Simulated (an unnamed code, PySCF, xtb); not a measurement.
Isomers of C4H6: 1 is C=CC=C, 2 is C1=CCC1; one conformer of each (the lowest of an xTB search), B3LYP-D3(BJ)/def2-TZVP minima.
Isomer 1 (charge 0, multiplicity 1):
```xyz
10

C     -1.835    -0.167     0.036
C     -0.575    -0.190    -0.401
C      0.575     0.190     0.401
C      1.835     0.167    -0.036
H     -2.661    -0.459    -0.598
H     -2.076     0.146     1.045
H     -0.367    -0.509    -1.419
H      0.367     0.509     1.419
H      2.661     0.459     0.598
H      2.076    -0.146    -1.045
```
Isomer 2 (charge 0, multiplicity 1):
```xyz
10

C      1.142     0.019    -0.004
C      0.379    -1.070     0.126
C     -0.928    -0.308     0.038
C     -0.032     0.971    -0.115
H      2.212     0.179    -0.024
H      0.599    -2.122     0.250
H     -1.552    -0.326     0.934
H     -1.554    -0.534    -0.828
H     -0.134     1.491    -1.070
H     -0.132     1.700     0.693
```

No zero-point or thermal terms.

The values were computed with the unnamed code; PySCF for the dispersion terms; xtb for the GFN methods.

Q: One of these levels gives 15.17 kcal/mol for the electronic energy of isomer 2 less that of isomer 1. Which?
(A) GFN1-xTB
(B) GFN2-xTB
(C) PBE0-D3(BJ)/def2-TZVPP
(D) B3LYP-D3(BJ)/def2-TZVPP

A: D, B3LYP-D3(BJ)/def2-TZVPP. The others give -2.38 (GFN1-xTB), -3.08 (GFN2-xTB), 8.47 (PBE0-D3(BJ)/def2-TZVPP)
